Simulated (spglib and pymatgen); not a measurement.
```yaml
crystal:
  lattice:
    - [5.34169, -3.08418, 0.00000]
    - [5.34169, 3.08418, 0.00000]
    - [-3.60627, 0.00000, 5.07781]
  atoms:
    - { symbol: Ba, position: [0.75085, 0.75085, 0.25660] }
    - { symbol: Ba, position: [0.24915, 0.24915, 0.74340] }
    - { symbol: Bi, position: [0.00000, 0.00000, 0.00000] }
    - { symbol: Bi, position: [0.50000, 0.50000, 0.50000] }
    - { symbol: O, position: [0.78052, 0.29412, 0.29730] }
    - { symbol: O, position: [0.21948, 0.70588, 0.70270] }
    - { symbol: O, position: [0.70588, 0.21948, 0.70270] }
    - { symbol: O, position: [0.29412, 0.78052, 0.29730] }
    - { symbol: O, position: [0.74088, 0.74088, 0.80932] }
    - { symbol: O, position: [0.25912, 0.25912, 0.19068] }
```

Problem. Compute the reciprocal basis b1, b2, b3 (a_i·b_j = 2π δ_ij).

Solution. rows in 1/Å:
```
 0.5881  -1.0186   0.4177
 0.5881   1.0186   0.4177
 0.0000   0.0000   1.2374
```

Zone volume 1.483 Å⁻³.

Problem. How many irreducible k-points remain of a Γ-centred 10×10×10 mesh, with time reversal?

Solution. 282 of 1000.

The structure is the DFT-relaxed one (GGA, GGA+U or r2SCAN) of Materials Project entry mp-22942. Worked out with spglib and pymatgen to 0.01 Å.
